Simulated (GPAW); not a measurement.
# Screening of a field by 1T-GeClBr monolayer, part 2 of 2

Wanted: the out-of-plane polarisability of 1T-GeClBr monolayer.

GPAW 26.7.0; GPAW, PAW setups; layer in a repeated cell with vacuum, relaxation of atoms and in-plane cell (the session's first sound run).

So far, dipole along the normal (e·Å): step 2 (relaxing the atoms) -0.0292; step 3 (the slab's potential) -0.0212; step 4 (In a field) -0.0906.

## 5. In a field

Level of this step: GPAW, PAW setups; slab in vacuum (GPAW).

The input, run.py:

```python
import json
import numpy as np
from ase import Atoms
from gpaw import GPAW, PW
from gpaw.external import ConstantElectricField

slab = Atoms(
    ['Br', 'Ge', 'Cl'],
    positions=[
        [1.99614, 1.15247, 7.00000],
        [-0.00000, 0.00000, 8.64695],
        [-0.00000, 2.30495, 10.07576]],
    cell=[[3.99229, -0.0, 0.0], [-1.99614, 3.45742, 0.0], [0.0, 0.0, 17.0758]],
    pbc=[True, True, False])

slab.calc = GPAW(mode=PW(400), xc='PBE', kpts={'size': (12, 12, 1), 'gamma': True},
                 occupations={'name': 'fermi-dirac', 'width': 0.05}, nbands='200%',
                 convergence={'density': 1e-05}, maxiter=200,
                 poissonsolver={'dipolelayer': 'xy'},
                 external=ConstantElectricField(-0.1, [0, 0, 1]),
                 symmetry={'tolerance': 1e-3}, txt='slab.txt')
result = {}
energy = slab.get_potential_energy()
fermi = slab.calc.get_fermi_level()
v = slab.calc.get_electrostatic_potential().mean((0, 1)) - fermi
n = slab.calc.get_pseudo_density().mean((0, 1))
L = slab.cell[2, 2]
z = np.arange(len(v)) * L / len(v)
low, high = slab.positions[:, 2].min(), slab.positions[:, 2].max()
below, above = np.interp([low - 4.8, high + 4.8], z, v)
slopes = [np.interp(x, z, np.gradient(v, z)) for x in (low - 4.8, high + 4.8)]
eps = np.array([[slab.calc.get_eigenvalues(k, s) for k in range(len(slab.calc.get_ibz_k_points()))]
                for s in range(slab.calc.get_number_of_spins())]) - fermi
top, bottom = eps[eps < 0].max(), eps[eps > 0].min()
dipole = slab.get_dipole_moment()[2]
print(f'energy {energy:.4f} eV, Fermi level {fermi:.4f} eV, dipole {dipole:.5f} e A')
print(f'potential 4.8 A off the faces, from the Fermi level: lower {below:.4f} eV, upper {above:.4f} eV')
print(f'slope of the potential there: lower {slopes[0]:.5f}, upper {slopes[1]:.5f} eV/A')
print(f'nearest levels on the mesh: {top:.4f} and {bottom:.4f} eV')
print('magnetic moment', round(slab.get_magnetic_moment(), 3))
result.update(energy=energy, fermi=fermi, dipole=dipole, below=below, above=above, slopes=slopes, edges=[top, bottom],
              z=z.tolist(), v=v.tolist(), n=n.tolist(), positions=slab.positions.tolist(),
              forces=slab.get_forces(apply_constraint=False).tolist(), moments=slab.get_magnetic_moments().tolist())
json.dump(result, open('result.json', 'w'))
```

The run is started by

```bash
> OMP_NUM_THREADS=1 OPENBLAS_NUM_THREADS=1 python run.py
```

What it wrote:

```text
energy -9.9478 eV, Fermi level -2.2892 eV, dipole -0.05615 e A
potential 4.8 A off the faces, from the Fermi level: lower 4.9562 eV, upper 5.6924 eV
slope of the potential there: lower -0.00015, upper 0.00011 eV/A
nearest levels on the mesh: -1.5025 and 1.0400 eV
magnetic moment 0.0
```

Wall time 26 s (1 thread of Intel Xeon Platinum 8559C (Emerald Rapids), shared host); peak memory 0.36 GiB.

Numbers from this step:

* dipole along the normal: -0.05615 e·Å
* levels nearest the Fermi level on the mesh: -1.503, 1.040 eV from the Fermi level
* potential below the slab, the applied field's own ramp left out: 4.956 eV from the Fermi level
* potential above the slab, the applied field's own ramp left out: 5.692 eV from the Fermi level

The electrostatic potential energy of an electron (without an applied field's), less the Fermi level, planar mean by z:

z (Å), electrostatic potential energy of an electron (without an applied field's), less the Fermi level, planar mean (eV) and a bar from the least value:
```
      0.0        5.3 #############################
      0.5        5.0 #############################
      1.0        5.0 #############################
      1.5        5.0 #############################
      2.0        5.0 #############################
      2.5        5.0 #############################
      3.0        5.0 #############################
      3.5        5.0 #############################
      4.0        5.0 #############################
      4.5        4.9 #############################
      5.0        4.9 #############################
      5.5        4.6 ############################
      6.0        3.3 ##########################
      6.5       -2.6 ###############
      7.0      -10.7 
      7.5       -4.3 ############
      8.0       -2.6 ###############
      8.5       -9.8 ##
      9.0       -6.6 ########
      9.5       -2.9 ##############
     10.0      -10.2 #
     10.5       -2.0 ################
     11.0        4.2 ###########################
     11.5        5.4 #############################
     12.0        5.6 ##############################
     12.5        5.7 ##############################
     13.0        5.7 ##############################
     13.5        5.7 ##############################
     14.0        5.7 ##############################
     14.5        5.7 ##############################
     15.0        5.7 ##############################
     15.5        5.7 ##############################
     16.0        5.7 ##############################
     16.5        5.7 ##############################
```

The dipole is now -0.0562 e Å, against -0.021 in the run without a field.

## 6. Field on

Changes to run.py since step 5:

```diff
@@ -19,3 +19,3 @@
                  poissonsolver={'dipolelayer': 'xy'},
-                 external=ConstantElectricField(-0.1, [0, 0, 1]),
+                 external=ConstantElectricField(-0.05, [0, 0, 1]),
                  symmetry={'tolerance': 1e-3}, txt='slab.txt')
```

What it wrote:

```text
energy -9.9454 eV, Fermi level -2.2964 eV, dipole -0.03892 e A
potential 4.8 A off the faces, from the Fermi level: lower 5.0776 eV, upper 5.5880 eV
slope of the potential there: lower -0.00015, upper 0.00011 eV/A
nearest levels on the mesh: -1.4988 and 1.0436 eV
magnetic moment 0.0
```

Run time: 26 s. Hardware: 1 thread; peak memory 0.36 GiB.

## 7. In a field

Changes to run.py since step 6:

```diff
@@ -19,3 +19,3 @@
                  poissonsolver={'dipolelayer': 'xy'},
-                 external=ConstantElectricField(-0.05, [0, 0, 1]),
+                 external=ConstantElectricField(0.05, [0, 0, 1]),
                  symmetry={'tolerance': 1e-3}, txt='slab.txt')
```

What it wrote:

```text
energy -9.9433 eV, Fermi level -2.3086 eV, dipole -0.00445 e A
potential 4.8 A off the faces, from the Fermi level: lower 5.3185 eV, upper 5.3771 eV
slope of the potential there: lower -0.00016, upper 0.00010 eV/A
nearest levels on the mesh: -1.4938 and 1.0483 eV
magnetic moment 0.0
```

Run time: 28 s. Hardware: 1 thread; peak memory 0.36 GiB.

## 8. In a field

Changes to run.py since step 7:

```diff
@@ -19,3 +19,3 @@
                  poissonsolver={'dipolelayer': 'xy'},
-                 external=ConstantElectricField(0.05, [0, 0, 1]),
+                 external=ConstantElectricField(0.1, [0, 0, 1]),
                  symmetry={'tolerance': 1e-3}, txt='slab.txt')
```

What it wrote:

```text
energy -9.9435 eV, Fermi level -2.3121 eV, dipole 0.01278 e A
potential 4.8 A off the faces, from the Fermi level: lower 5.4366 eV, upper 5.2691 eV
slope of the potential there: lower -0.00016, upper 0.00010 eV/A
nearest levels on the mesh: -1.4941 and 1.0478 eV
magnetic moment 0.0
```

It took 28 s on 1 thread; peak memory 0.36 GiB.

The dipole is now 0.0128 e Å, against -0.021 in the run without a field.

## 9. Field on

Changes to run.py since step 8:

```diff
@@ -19,3 +19,3 @@
                  poissonsolver={'dipolelayer': 'xy'},
-                 external=ConstantElectricField(0.1, [0, 0, 1]),
+                 external=ConstantElectricField(0.2, [0, 0, 1]),
                  symmetry={'tolerance': 1e-3}, txt='slab.txt')
```

What it wrote:

```text
energy -9.9465 eV, Fermi level -2.3163 eV, dipole 0.04727 e A
potential 4.8 A off the faces, from the Fermi level: lower 5.6701 eV, upper 5.0506 eV
slope of the potential there: lower -0.00018, upper 0.00010 eV/A
nearest levels on the mesh: -1.4979 and 1.0433 eV
magnetic moment 0.0
```

Elapsed: 28 s, on 1 thread; peak memory 0.36 GiB.

The dipole is now 0.0473 e Å, against -0.021 in the run without a field.

## 10. Field on

Changes to run.py since step 9:

```diff
@@ -19,3 +19,3 @@
                  poissonsolver={'dipolelayer': 'xy'},
-                 external=ConstantElectricField(0.2, [0, 0, 1]),
+                 external=ConstantElectricField(0.3, [0, 0, 1]),
                  symmetry={'tolerance': 1e-3}, txt='slab.txt')
```

What it wrote:

```text
energy -9.9529 eV, Fermi level -2.3189 eV, dipole 0.08178 e A
potential 4.8 A off the faces, from the Fermi level: lower 5.9026 eV, upper 4.8306 eV
slope of the potential there: lower -0.00019, upper 0.00009 eV/A
nearest levels on the mesh: -1.5040 and 1.0365 eV
magnetic moment 0.0
```

The job ended after 28 s (1 thread; peak memory 0.36 GiB).

The electrostatic potential energy of an electron (without an applied field's), less the Fermi level, planar mean by z:

z (Å), electrostatic potential energy of an electron (without an applied field's), less the Fermi level, planar mean (eV) and a bar from the least value:
```
        0        5.4 #############################
        1        5.9 ##############################
        2        5.9 ##############################
        3        5.9 ##############################
        4        5.9 ##############################
        5        5.8 ##############################
        6        4.1 ###########################
        7      -10.2 #
        8       -2.4 ###############
        9       -6.8 #######
       10      -10.7 
       11        3.4 #########################
       12        4.8 ############################
       13        4.8 ############################
       14        4.8 ############################
       15        4.8 ############################
       16        4.8 ############################
```

The dipole is now 0.0818 e Å, against -0.021 in the run without a field.

## 11. The series

The members are put on one axis.

This step: induced dipole against applied field (GPAW 26.7.0).

Dipole along the normal against field:

```
field (V/Å)  dipole along the normal (e·Å)
     -0.200                        -0.0906
     -0.100                        -0.0562
     -0.050                        -0.0389
      0.000                        -0.0212
      0.050                       -0.00445
      0.100                         0.0128
      0.200                         0.0473
      0.300                         0.0818
```

## 12. What came out

```
work function, upper and lower face (Fermi level placed in the gap by the smearing) : 5.378 and 5.093 eV
ionisation energy from the upper face (highest filled level on the mesh)            : 6.98 eV
electron affinity from the upper face (lowest empty Kohn-Sham level on the mesh)    : 4.44 eV
dipole along the normal                                                             : -0.0212 e Å
induced dipole per field                                                            : 0.345 e Å per V/Å
out-of-plane polarisability per area, α/(ε0 A)                                      : 4.52 Å
```

The field induces 0.345 e Å per V/Å, a polarisable thickness α/(ε0 A) of 4.52 Å beside 3.08 Å between the outermost nuclei. A perfect conductor would give the distance between its two image planes; a dielectric of thickness t gives t(1 - 1/ε). The two faces differ by 0.28 eV, the step that the slab's dipole makes (e p/(ε0 A) gives 0.28 eV), so the dipole layer is needed. The levels nearest the Fermi level on the mesh lie 2.54 eV apart, so the slab is gapped there: the smearing puts the Fermi level inside the gap, and from either face the ionisation energy is the work function plus 1.6 eV. Both are Kohn-Sham levels on the mesh, and semilocal gaps are too small, so the affinity tends to come out too large and the ionisation energy too small. The induced dipole is linear in the field over this range. The starting lattice was a guess from atomic radii; the relaxation moved it by 26 %. The relaxation of atoms and cell ran in a fully periodic cell without the dipole layer, so the atoms of this polar layer felt a small spurious field. The layer's cell and atoms come from the relaxation; spin-orbit coupling and temperature are left out.

[Logs are printed without paths, hosts, clocks, repeated set-up lines and the standing remarks that a program may print on its own settings, such as how far it seeks lower states.]

[Hosts, paths, dates, database ids (printed as entryN), source tags and the programs' standing remarks are cut or masked in the printed files.]
